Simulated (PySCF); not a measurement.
Gas-phase reaction: C₃H₄ (propyne) → C₃H₄ (allene)

Computed with PySCF and rigid-rotor harmonic-oscillator thermochemistry at 1 bar. 'Table' is the NASA 1993 thermochemical table (part measured, part estimated). † marks an energy on the PBE0/def2-TZVP geometry and frequencies; other levels use their own. MP2 and CCSD(T) freeze the core. All species are closed-shell singlets. MP2 isn't extrapolated to the basis-set limit. CCSD(T) isn't extrapolated to the basis-set limit.

```json
[
 {"level": "table", "ΔH°(298 K), kJ": "6.4"},
 {"level": "CCSD(T)/def2-SVP†", "ΔH°(298 K), kJ": "3.2"},
 {"level": "M06-2X/def2-TZVP†", "ΔH°(298 K), kJ": "___"},
 {"level": "MP2/def2-SVP†", "ΔH°(298 K), kJ": "___"},
 {"level": "MP2/def2-TZVPP†", "ΔH°(298 K), kJ": "___"},
 {"level": "PBE0/def2-QZVP†", "ΔH°(298 K), kJ": "-8.6"},
 {"level": "PBE0/def2-TZVP", "ΔH°(298 K), kJ": "___"},
 {"level": "LDA/def2-TZVP†", "ΔH°(298 K), kJ": "-16.4"}
]
```

Q: Some entries are withheld; supply them.

A: 
- M06-2X/def2-TZVP†, ΔH°(298 K), kJ: 0.2
- MP2/def2-SVP†, ΔH°(298 K), kJ: 18.8
- MP2/def2-TZVPP†, ΔH°(298 K), kJ: 16.7
- PBE0/def2-TZVP, ΔH°(298 K), kJ: -9.1
